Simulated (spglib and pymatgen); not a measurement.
# MnNi(BiO3)2 structure problem

```cif
data_Bi4Mn2Ni2O12
_chemical_formula_sum 'Mn2 Ni2 Bi4 O12'
_space_group_name_H-M_alt 'P21/c'
_space_group_IT_number 14
_space_group_name_Hall '-P 2ybc'
_cell_length_a 5.44189
_cell_length_b 5.66116
_cell_length_c 9.46131
_cell_angle_alpha 90.000
_cell_angle_beta 124.849
_cell_angle_gamma 90.000
loop_
_atom_site_label
_atom_site_type_symbol
_atom_site_symmetry_multiplicity
_atom_site_Wyckoff_symbol
_atom_site_fract_x
_atom_site_fract_y
_atom_site_fract_z
_atom_site_occupancy
Mn1 Mn 2 c 0.00000 0.00000 0.50000 1
Ni1 Ni 2 b 0.50000 0.50000 0.50000 1
Bi1 Bi 4 e 0.74003 0.44344 0.25004 1
O1 O 4 e 0.23368 0.21168 0.04494 1
O2 O 4 e 0.33452 0.69318 0.04353 1
O3 O 4 e 0.15133 0.52640 0.24222 1
```

Q: Which lines does a powder of this crystal give with Co Kα radiation (λ = 1.79026 Å)?

A: Simulated powder pattern, Co Kα, λ = 1.79026 Å (kinematic, ideal powder, no thermal factors, no anomalous dispersion; the 30 strongest lines at most, above 1 %, up to 2θ = 90°):

```json
[
 {"2θ (°)": "26.38", "d (Å)": "3.923", "I/Imax (%)": "61", "hkl": "(-1 1 1)"},
 {"2θ (°)": "26.66", "d (Å)": "3.882", "I/Imax (%)": "36", "hkl": "(002)"},
 {"2θ (°)": "29.58", "d (Å)": "3.506", "I/Imax (%)": "17", "hkl": "(110)"},
 {"2θ (°)": "29.66", "d (Å)": "3.497", "I/Imax (%)": "17", "hkl": "(-1 1 2)"},
 {"2θ (°)": "36.87", "d (Å)": "2.831", "I/Imax (%)": "40", "hkl": "(020)"},
 {"2θ (°)": "37.79", "d (Å)": "2.764", "I/Imax (%)": "100", "hkl": "(111)"},
 {"2θ (°)": "37.92", "d (Å)": "2.755", "I/Imax (%)": "99", "hkl": "(-1 1 3)"},
 {"2θ (°)": "38.41", "d (Å)": "2.721", "I/Imax (%)": "51", "hkl": "(-2 0 2)"},
 {"2θ (°)": "39.34", "d (Å)": "2.659", "I/Imax (%)": "25", "hkl": "(021)"},
 {"2θ (°)": "46.08", "d (Å)": "2.287", "I/Imax (%)": "19", "hkl": "(022)"},
 {"2θ (°)": "47.26", "d (Å)": "2.233", "I/Imax (%)": "15", "hkl": "(200)"},
 {"2θ (°)": "47.48", "d (Å)": "2.223", "I/Imax (%)": "14", "hkl": "(-2 0 4)"},
 {"2θ (°)": "54.30", "d (Å)": "1.962", "I/Imax (%)": "38", "hkl": "(-2 2 2)"},
 {"2θ (°)": "54.92", "d (Å)": "1.941", "I/Imax (%)": "27", "hkl": "(004)"},
 {"2θ (°)": "55.89", "d (Å)": "1.910", "I/Imax (%)": "12", "hkl": "(023)"},
 {"2θ (°)": "56.11", "d (Å)": "1.903", "I/Imax (%)": "11", "hkl": "(-2 2 1)"},
 {"2θ (°)": "56.20", "d (Å)": "1.900", "I/Imax (%)": "11", "hkl": "(-2 2 3)"},
 {"2θ (°)": "61.99", "d (Å)": "1.738", "I/Imax (%)": "16", "hkl": "(130)"},
 {"2θ (°)": "62.03", "d (Å)": "1.737", "I/Imax (%)": "15", "hkl": "(-1 3 2)"},
 {"2θ (°)": "67.03", "d (Å)": "1.621", "I/Imax (%)": "8.7", "hkl": "(131)"},
 {"2θ (°)": "67.99", "d (Å)": "1.601", "I/Imax (%)": "16", "hkl": "(024)"},
 {"2θ (°)": "68.84", "d (Å)": "1.584", "I/Imax (%)": "11", "hkl": "(202)"},
 {"2θ (°)": "68.98", "d (Å)": "1.581", "I/Imax (%)": "22", "hkl": "(-3 1 1)"},
 {"2θ (°)": "69.18", "d (Å)": "1.577", "I/Imax (%)": "11", "hkl": "(-2 0 6)"},
 {"2θ (°)": "69.23", "d (Å)": "1.576", "I/Imax (%)": "21", "hkl": "(-3 1 5)"},
 {"2θ (°)": "75.07", "d (Å)": "1.469", "I/Imax (%)": "8.7", "hkl": "(132)"},
 {"2θ (°)": "75.19", "d (Å)": "1.467", "I/Imax (%)": "9.1", "hkl": "(-1 3 4)"},
 {"2θ (°)": "80.02", "d (Å)": "1.392", "I/Imax (%)": "9.6", "hkl": "(041)"},
 {"2θ (°)": "80.73", "d (Å)": "1.382", "I/Imax (%)": "11", "hkl": "(222)"},
 {"2θ (°)": "81.06", "d (Å)": "1.377", "I/Imax (%)": "11", "hkl": "(-2 2 6)"}
]
```

The structure is the DFT-relaxed one (GGA, GGA+U or r2SCAN) of Materials Project entry mp-555839. (spglib and pymatgen; tolerance 0.01 Å.)
